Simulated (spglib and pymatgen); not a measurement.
**Ce₃Bi₄Au₃ in I-43d**

Space group I-43d (No. 220); a = b = c = 10.340 Å, α = β = γ = 90.00°

```csv
atom,site,symmetry,x,y,z
Ce,12b,-4..,0.1250,0.5000,0.2500
Bi,16c,.3.,0.1597,0.1597,0.1597
Au,12a,-4..,0.0000,0.2500,0.3750
```

Problem. Expand the sites to the full conventional cell.

Solution. 40 atoms, in fractional coordinates:

```tsv
atom	x	y	z
Ce	0.0000	0.2500	0.8750
Ce	0.0000	0.7500	0.6250
Ce	0.1250	0.5000	0.2500
Ce	0.2500	0.1250	0.5000
Ce	0.2500	0.8750	0.0000
Ce	0.3750	0.5000	0.7500
Ce	0.5000	0.2500	0.1250
Ce	0.5000	0.7500	0.3750
Ce	0.6250	0.0000	0.7500
Ce	0.7500	0.3750	0.5000
Ce	0.7500	0.6250	0.0000
Ce	0.8750	0.0000	0.2500
Bi	0.0903	0.4097	0.5903
Bi	0.0903	0.5903	0.9097
Bi	0.1597	0.1597	0.1597
Bi	0.1597	0.8403	0.3403
Bi	0.3403	0.1597	0.8403
Bi	0.3403	0.8403	0.6597
Bi	0.4097	0.4097	0.4097
Bi	0.4097	0.5903	0.0903
Bi	0.5903	0.0903	0.4097
Bi	0.5903	0.9097	0.0903
Bi	0.6597	0.3403	0.8403
Bi	0.6597	0.6597	0.6597
Bi	0.8403	0.3403	0.1597
Bi	0.8403	0.6597	0.3403
Bi	0.9097	0.0903	0.5903
Bi	0.9097	0.9097	0.9097
Au	0.0000	0.2500	0.3750
Au	0.0000	0.7500	0.1250
Au	0.1250	0.0000	0.7500
Au	0.2500	0.3750	0.0000
Au	0.2500	0.6250	0.5000
Au	0.3750	0.0000	0.2500
Au	0.5000	0.2500	0.6250
Au	0.5000	0.7500	0.8750
Au	0.6250	0.5000	0.2500
Au	0.7500	0.1250	0.0000
Au	0.7500	0.8750	0.5000
Au	0.8750	0.5000	0.7500
```

The structure is the DFT-relaxed one (GGA, GGA+U or r2SCAN) of Materials Project entry mp-1105587. (spglib and pymatgen; tolerance 0.01 Å.)
